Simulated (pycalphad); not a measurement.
**Effect of Al content in Sn-Al**

Computed with pycalphad from the COST 507 light-alloy database (1999), at 1 atm. The data set is of 1999 and partly superseded. Amounts are mole fractions of atoms.

| alloy | liquidus (K) | first solid | solidus (K) | phases at 370 K |
|---|---|---|---|---|
| Sn-2.18Al (at.%) | 511 | fcc | 502 | bct (Sn) 0.98, fcc 0.02 |
| Sn-2.9Al (at.%) | 534 | fcc | 502 | bct (Sn) 0.97, fcc 0.03 |
| Sn-4.35Al (at.%) | … | fcc | 502 | … |
| Sn-5.8Al (at.%) | 598 | fcc | 502 | bct (Sn) 0.94, fcc 0.06 |

**Question.** Some entries are withheld; supply them.

**Answer.** 
- Sn-4.35Al (at.%), liquidus (K): 570
- Sn-4.35Al (at.%), phases at 370 K: bct (Sn) 0.96, fcc 0.04
